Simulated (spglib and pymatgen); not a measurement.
**Ba2Fe2S2OF2 in I4/mmm**

Space group I4/mmm (No. 139); a = b = 4.1901 Å, c = 19.4266 Å, α = β = γ = 90.00°

| atom | site | symmetry | x | y | z |
|---|---|---|---|---|---|
| Ba | 4e | 4mm | 0.0000 | 0.0000 | 0.3334 |
| Fe | 4c | mmm. | 0.0000 | 0.5000 | 0.0000 |
| S | 4e | 4mm | 0.0000 | 0.0000 | 0.0874 |
| O | 2b | 4/mmm | 0.0000 | 0.0000 | 0.5000 |
| F | 4d | -4m2 | 0.0000 | 0.5000 | 0.2500 |

Q: Generate every atomic position in the conventional cell.

A: 18 atoms, in fractional coordinates:

```tsv
atom	x	y	z
Ba	0.0000	0.0000	0.3333
Ba	0.0000	0.0000	0.6667
Ba	0.5000	0.5000	0.1667
Ba	0.5000	0.5000	0.8333
Fe	0.0000	0.5000	0.0000
Fe	0.0000	0.5000	0.5000
Fe	0.5000	0.0000	0.0000
Fe	0.5000	0.0000	0.5000
S	0.0000	0.0000	0.0874
S	0.0000	0.0000	0.9126
S	0.5000	0.5000	0.4126
S	0.5000	0.5000	0.5874
O	0.0000	0.0000	0.5000
O	0.5000	0.5000	0.0000
F	0.0000	0.5000	0.2500
F	0.0000	0.5000	0.7500
F	0.5000	0.0000	0.2500
F	0.5000	0.0000	0.7500
```

Coordinates from mp-551403 of the Materials Project (computed, not measured). Analysis: spglib and pymatgen, 0.01 Å.
